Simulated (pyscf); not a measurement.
# Four-centre exchange: Cl–W(Cl)(Cl)–Cl [singlet] + water (H₂O) → HO–W(Cl)(Cl)–Cl [singlet] + hydrogen chloride (HCl)

Gas phase, singlet surface, charge 0. Bonds broken: W1–Cl2, O6–H7. Bonds formed: W1–O6, Cl2–H7. PySCF, gas phase, ωB97X-D3(BJ)/def2-SVP geometries.

Transition state (Å):

```xyz
8

W     -1.4388    -0.6952    -0.3639
Cl     0.6416     0.0229     0.9266
Cl    -0.2577    -2.2749    -1.4509
Cl    -3.2615    -0.8174    -1.7816
Cl    -2.6677    -0.6524     1.5223
O     -0.8419     1.0973    -0.8595
H      0.1846     1.0654    -0.0133
H     -1.2551     1.6775    -1.5163
```

One imaginary mode, 844i cm⁻¹; descent along it reached the two sides named, in the forms told below.

```csv
bond,change,reactant side (Å),saddle,product side
W1–Cl2,breaks,2.291,2.551,2.6
O6–H7,breaks,0.971,1.331,2.084
W1–O6,forms,2.208,1.953,1.908
Cl2–H7,forms,2.6,1.476,1.306
```

Electronic energies relative to the separated reactants (kcal/mol):

```tsv
level	barrier	reaction energy	reverse barrier
ωB97X-D3(BJ)/def2-TZVP	0.6	+3.7	-3.1
r²SCAN/def2-TZVP	2.5	+0.6	1.9
B3LYP-D3(BJ)/def2-TZVP	3.7	+1.5	2.2
PBE0-D3(BJ)/def2-TZVP	1.4	+2.3	-0.9
M06-2X/def2-TZVP	2.9	+1.3	1.6
ωB97M-D3(BJ)/def2-TZVP	2.4	+0.1	2.3
HF/def2-TZVP	16.1	+0.5	15.5
```

With ωB97M-D3(BJ)/def2-TZVP energies and thermal terms (ideal gas, 1 atm, RRHO with modes under 100 cm⁻¹ raised to 100, one conformer, R ln 2 for chiral ones without a mode under 150 cm⁻¹), in kcal/mol:

```
T (K)  ΔH‡   ΔG‡    ΔH    ΔG
-----  ---  ----  ----  ----
298    0.1  10.6  -1.7  -2.1
600    0.3  21.2  -1.3  -2.6
900    1.1  31.5  -0.8  -3.4
1200   2.0  41.5  -0.3  -4.4
```

On the reactant side the descent ends in an adduct with a O–W contact, 21.0 kcal/mol under the separated species and 21.6 kcal/mol under the saddle at ωB97X-D3(BJ)/def2-TZVP. On the product side the descent ends in an adduct with a Cl–W contact, 7.4 kcal/mol under the separated species and 4.3 kcal/mol under the saddle at ωB97X-D3(BJ)/def2-TZVP. At ωB97X-D3(BJ)/def2-TZVP, PBE0-D3(BJ) the saddle lies under the separated products, which points to a path from their complex (located at ωB97X-D3(BJ) alone), and parting the products costs more than the saddle. What is counted as formed (O–W) is already present as a longer contact in the reactant adduct; forming that adduct is a step of its own. What is counted as broken (Cl–W) persists as a longer contact in the product adduct; parting that adduct is a step of its own. Cl–W(Cl)(Cl)–Cl [singlet] is an excited spin state, 19.6 kcal/mol over the triplet at ωB97X-D3(BJ)/def2-TZVP. HO–W(Cl)(Cl)–Cl [singlet] is an excited spin state, 12.3 kcal/mol over the triplet at ωB97X-D3(BJ)/def2-TZVP. This is the saddle that the search found; another between the same sides may lie lower. 3 of the closed-shell references are unstable towards spin polarisation; treat their single-reference values with care. Elements past Kr carry the def2 core potentials, without spin-orbit coupling.
